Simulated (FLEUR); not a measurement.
FLEUR run on CuI (F-43m, 2 atoms in the cell): self-consistent single point.

Method: FLEUR with PBE, all-electron FLAPW (FLEUR), scalar-relativistic valence with spin-orbit coupling in second variation.

```
CELL_PARAMETERS angstrom
      0.00000     3.02500     3.02500
      3.02500     0.00000     3.02500
      3.02500     3.02500     0.00000
ATOMIC_POSITIONS crystal
  Cu 0.00000 0.00000 0.00000
  I  0.25000 0.25000 0.25000
```

Reference input (self-consistent single point, DFT, PBE, all-electron FLAPW (FLEUR), scalar-relativistic valence): Kmax = 4 1/bohr; GmaxXC = 20 1/bohr; xcFunctional = pbe; jspins = 1; l_soc = F; mode = hist; fermiSmearingEnergy = 0.00036749 Htr; mesh (inpgen div1-3) = 5 5 5; inpgen gamma flag = false; Gmax = 20 1/bohr; numbands = 0; maxIterBroyd = 15. This run's input differs from it in these lines:

```diff
@@ -15,2 +15,3 @@
 &kpt div1=5 div2=5 div3=5 /
+&soc 0.0 0.0 /
 &end /
@@ -28,5 +29,5 @@
       <magnetism jspins="1"/>
-      <soc l_soc="F" theta="0.0" phi="0.0" spav="F"/>
+      <soc l_soc="T" theta="0.0" phi="0.0" spav="F"/>
       <expertModes spex="0" secvar="F"/>
-      <geometryOptimization l_f="T" forcealpha="1.0" forcemix="BFGS" epsdisp="0.00001" epsforce="0.00001"/>
+      <geometryOptimization l_f="F" forcealpha="1.0" forcemix="BFGS" epsdisp="0.00001" epsforce="0.00001"/>
       <ldaU l_linMix="F" mixParam="0.05" spinf="1.0"/>
```

Output (repeated stretches shortened):

```
 Iteration:     1   Distance:       9.57116408 me/bohr^3
 Iteration:     2   Distance:       7.26134239 me/bohr^3
 Iteration:     3   Distance:       4.19787558 me/bohr^3
 Iteration:     4   Distance:       4.49012688 me/bohr^3
 Iteration:     5   Distance:       0.92413523 me/bohr^3
   [... 51 lines left out ...]
 Iteration:    57   Distance:       0.00004889 me/bohr^3
 Iteration:    58   Distance:       0.00008107 me/bohr^3
 Iteration:    59   Distance:       0.00015151 me/bohr^3
 Iteration:    60   Distance:       0.00010765 me/bohr^3
 Run finished successfully
 Stop message:
   all done

[file out, last iteration]
             iter=     60
[...]
          total density-effective poten   -1.4513268632E+04
          total charge density-energy d   -2.4933303860E+02
 Updated energy parameters for spin:           1
[...]
 fermi energy and band-weighting factors:
   [... 14 lines left out ...]

[...]
FERMIE:
   [... lines left out ...]
          first approx. to ef    (T=0)  :   0.198871 htr   (energy of the highest occ. eigenvalue)
FERHIS:  Fermi-Energy by histogram:
          bandgap                     :   0.035597 htr
          charge neutrality (T=0)     :   0.000000    (zero if the highest occ. eigenvalue is "entirely" occupied)
 Direct bandgap for spin            1 :    3.5596892725954649E-002  Htr
   [... lines left out ...]
 ---->    total energy=                    -8774.0347352322 htr
 ---->    (input%tkb*entropy) TS=              0.0000000000 htr
 ---->    free energy=                     -8774.0347352322 htr
      extrapolation for T->0
 ---->    total electron energy=           -8774.0347352322 htr
 ***** TOTAL FORCES ON ATOMS *****
 TOTAL FORCE FOR ATOM TYPE=  1  X=  0.000   Y=  0.000   Z=  0.000
                       FX_TOT= 0.000000 FY_TOT= 0.000000 FZ_TOT= 0.000000
 TOTAL FORCE FOR ATOM TYPE=  2  X=  2.858   Y=  2.858   Z=  2.858
                       FX_TOT= 0.000000 FY_TOT= 0.000000 FZ_TOT= 0.000000
No new postions, force convergence required= 0.00001; max force distance= 0.00000
---->    distance of charge densities for spin  1                 it=   60:     0.000108 me/bohr**3
GENERALIZED ANDERSON MIXING: alpha=   0.05000 History-length=3
     ******* it= 60  is completed********
```

The run ended unconverged after 60 iterations. 

The starting cell has typed, rounded lattice constants, without a prior relaxation at this level. Values depend on the basis (sphere radii, cutoffs, local orbitals), which need not be converged.

Cost on one core of a shared machine: roughly 6 min.
